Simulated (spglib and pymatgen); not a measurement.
```cif
data_Gd4Mn4O12
_chemical_formula_sum 'Gd4 Mn4 O12'
_space_group_name_H-M_alt 'Pnma'
_space_group_IT_number 62
_space_group_name_Hall '-P 2ac 2n'
_cell_length_a 5.63532
_cell_length_b 7.62006
_cell_length_c 5.33267
_cell_angle_alpha 90.000
_cell_angle_beta 90.000
_cell_angle_gamma 90.000
loop_
_atom_site_label
_atom_site_type_symbol
_atom_site_symmetry_multiplicity
_atom_site_Wyckoff_symbol
_atom_site_fract_x
_atom_site_fract_y
_atom_site_fract_z
_atom_site_occupancy
Gd1 Gd 4 c 0.06587 0.25000 0.98387 1
Mn1 Mn 4 b 0.00000 0.00000 0.50000 1
O1 O 4 c 0.47057 0.25000 0.09884 1
O2 O 8 d 0.19440 0.55072 0.20356 1
```

**Question.** Describe the stacking of atomic layers parallel to (010) and the surface mesh of an ideal cut.

**Answer.** Surface mesh 5.333 Å × 5.635 Å, angle 90.0°, area 30.05 Å². The stacking repeats (up to a lateral shift) every 7.620 Å. Layers (atoms within 0.1 Å grouped), per mesh:

| layer | height (Å) | atoms | gap to next (Å) |
|---|---|---|---|
| 1 | 0.00 | Gd2 O2 | 1.52 |
| 2 | 1.52 | O2 | 0.39 |
| 3 | 1.91 | Mn2 | 0.39 |
| 4 | 2.29 | O2 | 1.52 |
| 5 | 3.81 | Gd2 O2 | 1.52 |
| 6 | 5.33 | O2 | 0.39 |
| 7 | 5.72 | Mn2 | 0.39 |
| 8 | 6.10 | O2 | 1.52 |

The structure is the DFT-relaxed one (GGA, GGA+U or r2SCAN) of Materials Project entry mp-510575. (spglib and pymatgen; tolerance 0.01 Å.)
